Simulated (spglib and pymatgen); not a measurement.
Space group Fm-3m (No. 225); a = 7.2896 Å, b = 7.2896 Å, c = 7.2896 Å, α = 90.00°, β = 90.00°, γ = 90.00°

```
atom  site  symmetry       x       y       z
----  ----  --------  ------  ------  ------
Tb      4a      m-3m  0.0000  0.0000  0.0000
Mg      8c      -43m  0.2500  0.2500  0.2500
Mg      4b      m-3m  0.5000  0.5000  0.5000
```

Problem. List all atoms of the conventional cell.

Solution. 16 atoms, in fractional coordinates:

```csv
atom,x,y,z
Tb,0.0000,0.0000,0.0000
Tb,0.0000,0.5000,0.5000
Tb,0.5000,0.0000,0.5000
Tb,0.5000,0.5000,0.0000
Mg,0.2500,0.2500,0.2500
Mg,0.2500,0.2500,0.7500
Mg,0.2500,0.7500,0.2500
Mg,0.2500,0.7500,0.7500
Mg,0.7500,0.2500,0.2500
Mg,0.7500,0.2500,0.7500
Mg,0.7500,0.7500,0.2500
Mg,0.7500,0.7500,0.7500
Mg,0.0000,0.0000,0.5000
Mg,0.0000,0.5000,0.0000
Mg,0.5000,0.0000,0.0000
Mg,0.5000,0.5000,0.5000
```

The structure is the DFT-relaxed one (GGA, GGA+U or r2SCAN) of Materials Project entry mp-7381. Worked out with spglib and pymatgen to 0.01 Å.
